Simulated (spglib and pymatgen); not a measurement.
Space group I4/mmm (No. 139); a = 4.0688 Å, b = 4.0688 Å, c = 9.8664 Å, α = 90.00°, β = 90.00°, γ = 90.00°

```json
[
 {"atom": "Nd", "site": "2a", "symmetry": "4/mmm", "x": "0.0000", "y": "0.0000", "z": "0.0000"},
 {"atom": "Si", "site": "4e", "symmetry": "4mm", "x": "0.0000", "y": "0.0000", "z": "0.3782"},
 {"atom": "Cu", "site": "4d", "symmetry": "-4m2", "x": "0.0000", "y": "0.5000", "z": "0.2500"}
]
```

Question: List the strongest reflections for Cu Kα radiation (λ = 1.54184 Å).

Answer: Simulated powder pattern, Cu Kα, λ = 1.54184 Å (kinematic, ideal powder, no thermal factors, no anomalous dispersion; the 30 strongest lines at most, above 1 %, up to 2θ = 90°):

```json
[
 {"2θ (°)": "23.65", "d (Å)": "3.762", "I/Imax (%)": "36", "hkl": "(101)"},
 {"2θ (°)": "31.08", "d (Å)": "2.877", "I/Imax (%)": "3.6", "hkl": "(110)"},
 {"2θ (°)": "35.08", "d (Å)": "2.558", "I/Imax (%)": "44", "hkl": "(103)"},
 {"2θ (°)": "36.14", "d (Å)": "2.485", "I/Imax (%)": "100", "hkl": "(112)"},
 {"2θ (°)": "36.43", "d (Å)": "2.467", "I/Imax (%)": "15", "hkl": "(004)"},
 {"2θ (°)": "44.54", "d (Å)": "2.034", "I/Imax (%)": "39", "hkl": "(200)"},
 {"2θ (°)": "48.62", "d (Å)": "1.873", "I/Imax (%)": "1.3", "hkl": "(114)"},
 {"2θ (°)": "51.04", "d (Å)": "1.789", "I/Imax (%)": "9.7", "hkl": "(211)"},
 {"2θ (°)": "51.47", "d (Å)": "1.775", "I/Imax (%)": "16", "hkl": "(105)"},
 {"2θ (°)": "57.92", "d (Å)": "1.592", "I/Imax (%)": "20", "hkl": "(213)"},
 {"2θ (°)": "58.84", "d (Å)": "1.569", "I/Imax (%)": "15", "hkl": "(204)"},
 {"2θ (°)": "64.81", "d (Å)": "1.439", "I/Imax (%)": "12", "hkl": "(220)"},
 {"2θ (°)": "65.37", "d (Å)": "1.428", "I/Imax (%)": "16", "hkl": "(116)"},
 {"2θ (°)": "70.02", "d (Å)": "1.344", "I/Imax (%)": "1.9", "hkl": "(301)"},
 {"2θ (°)": "70.38", "d (Å)": "1.338", "I/Imax (%)": "12", "hkl": "(215)"},
 {"2θ (°)": "70.74", "d (Å)": "1.332", "I/Imax (%)": "2.1", "hkl": "(107)"},
 {"2θ (°)": "75.88", "d (Å)": "1.254", "I/Imax (%)": "4.6", "hkl": "(303)"},
 {"2θ (°)": "76.52", "d (Å)": "1.245", "I/Imax (%)": "21", "hkl": "(312)"},
 {"2θ (°)": "76.69", "d (Å)": "1.243", "I/Imax (%)": "6.4", "hkl": "(224)"},
 {"2θ (°)": "77.38", "d (Å)": "1.233", "I/Imax (%)": "3.6", "hkl": "(008)"},
 {"2θ (°)": "86.88", "d (Å)": "1.121", "I/Imax (%)": "2.2", "hkl": "(321)"},
 {"2θ (°)": "87.22", "d (Å)": "1.118", "I/Imax (%)": "3.5", "hkl": "(305)"},
 {"2θ (°)": "87.55", "d (Å)": "1.114", "I/Imax (%)": "2.4", "hkl": "(217)"}
]
```

Coordinates from mp-2877 of the Materials Project (computed, not measured). By spglib and pymatgen, symprec 0.01 Å.
